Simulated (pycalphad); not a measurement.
Source of the numbers: pycalphad with the COST 507 light-alloy database (1999); pressure 1 atm. These are 1990s assessments: newer ones move some temperatures and phases.

Molar enthalpy of Sn-0.65Al (at.%) in equilibrium (SER reference):

```csv
T (K),H (kJ/mol),phases
650,17.31,LIQUID
630,16.74,LIQUID
610,16.17,LIQUID
590,15.59,LIQUID
570,15.01,LIQUID
550,14.43,LIQUID
530,13.85,LIQUID
520,13.55,LIQUID
510,13.26,LIQUID
500,5.97,BCT_A5
490,5.66,BCT_A5
470,5.06,BCT_A5
450,4.42,BCT_A5 + FCC_A1
430,3.80,BCT_A5 + FCC_A1
410,3.19,BCT_A5 + FCC_A1
390,2.59,BCT_A5 + FCC_A1
370,2.01,BCT_A5 + FCC_A1
350,1.44,BCT_A5 + FCC_A1
330,0.88,BCT_A5 + FCC_A1
310,0.33,BCT_A5 + FCC_A1
```

Cooling from 510 K to 500 K, across the freezing range, releases 7.3 kJ/mol, or 61.7 J/g. The slope is 30 J/(mol K) in the liquid and 31 J/(mol K) just below the solidus, where it includes any heat of precipitation. Liquidus 504 K, solidus 503 K. Changes were sought between steps of 10 K, so a narrower field can be missed.

FCC_A1 is fcc; BCT_A5 is bct (Sn).
